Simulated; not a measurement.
Unnamed-code run on LaN (P1, 4 atoms in the cell): self-consistent single point.

Level of theory: HSE06, default PAW files made with PBE (plane waves; the unnamed code).

```
CELL_PARAMETERS angstrom
      4.45848     0.00000     0.00000
      0.00000     4.45848     0.00000
      0.00000     0.00000     3.75611
ATOMIC_POSITIONS crystal
  La 0.50348 0.99226 0.26510
  La 0.99981 0.50084 0.73299
  N  0.49654 0.51014 0.00756
  N  0.00017 0.99677 0.99435
```

Reference input (self-consistent single point, DFT, HSE06, plane waves, default PAW files made with PBE): basis.ecutwfc = 420 eV; kpoints.mp_grid.grid = 4 4 5; hamiltonian.xc = hse06; hamiltonian.pseudopotentials = {kind: paw} (the program's default PAW files); scf.occupations.method = gaussian; scf.occupations.width = 0.01 eV. This run's input differs from it in these lines:

Input for the unnamed code:
```diff
@@ -14,3 +14,3 @@
 kpoints:
-  mp_grid: { grid: [4, 4, 5] }
+  mp_grid: { grid: [5, 5, 6] }
 hamiltonian:
```

Output, abridged:

```
   [... inner SCF lines left out ...]
SCF 1 stopped early in 4 iterations: F = -13272.862278 eV  dr2 = 1.65e-4
Functional: x = pbe(κ = 0.804, μ = 0.2195149727645171) + 0.25 (exact − pbe) at short range (hse, ω = 0.20786987370883472 Å⁻¹), c = pbe(β = 0.06672455060314922); HSE06 as pw.x's `hse` composes it (authors' and Libxc's form: `xc: wpbeh`)
Exchange kernel: α = 0.2500, screened, ω = 0.2079 Å⁻¹, Wigner–Seitz truncation, v(0) = 1046.5145 eV·Å³, q-mesh 5×5×6, nearest image of the exchange supercell L = 22.29 Å, pair-density grid 24×24×18, without the augmentation charges, whose exchange [...]
SCF 2 stopped early in 8 iterations: F = -13281.531316 eV  dr2 = 9.77e-7
hybrid outer 1: dexx = +3.364e-2 eV, tail = 7.69e-5 eV
Exchange kernel: α = 0.2500, screened, ω = 0.2079 Å⁻¹, Wigner–Seitz truncation, v(0) = 1046.5145 eV·Å³, q-mesh 5×5×6, nearest image of the exchange supercell L = 22.29 Å, pair-density grid 24×24×18, without the augmentation charges, whose exchange [...]
SCF 3 converged in 6 iterations: F = -13281.530117 eV  dr2 = 4.67e-10
hybrid outer 2: dexx = +2.313e-6 eV, tail = 2.85e-8 eV, Δε = 5.84e-3 eV (about 1.39e-4 eV left of the loop's levels), ΔF = 1.51e-3 eV/Å (tail 4.89e-4)
hybrid SCF converged: 2 outer / 14 inner (+4 warm-up), last move |dexx| = 2.31e-6 eV, tail = 2.85e-8 eV
Stability not checked (fock_operator)
Free energy (F): -13281.530117 eV
Frozen-core exchange: fock
Internal energy: -13281.530117 eV  (E = F + TS)
E sigma→0 (E₀):  -13281.530117 eV
Fermi energy:    12.597871 eV
--- Forces (eV/Å), atoms counted from 1 ---
  atom   1  La    -0.14295739     0.27422944    -0.35952172
  atom   2  La     0.07227821    -0.07655156     0.47521947
  atom   3  N      0.12345668    -0.34707875    -0.11787623
  atom   4  N     -0.05277263     0.14937357     0.00219267
--- Stress (GPa, compression-positive) ---
       -3.388098      -0.045503      -0.185963
       -0.045503      -1.709999       0.588281
       -0.185963       0.588281      -2.865972
  P = ⅓ Tr σ = -2.6547 GPa (-26.547 kbar)
  The stress holds the Pulay correction. Without it, at fixed plane waves, as pw.x and ABINIT print it: P = -2.8332 GPa
```

The run converged, with 18 iterations in all over 3 SCF loops. Against the reference run the free energy rises by 1.3 meV/atom, the pressure hardly changes (-2.72 to -2.65 GPa), the largest force goes from 0.473 to 0.487 eV/Å and the gap on the mesh goes from 2.431 to 2.413 eV.

The starting cell comes from a database of computed structures (which also holds hypothetical and non-ambient phases and stackings), without a prior relaxation at this level. Its atoms were displaced at random from the sites of space group no. 129. The unnamed code's pressure includes its estimate of the finite-basis (Pulay) stress.

Cost on one core of a shared machine: roughly 7 min.
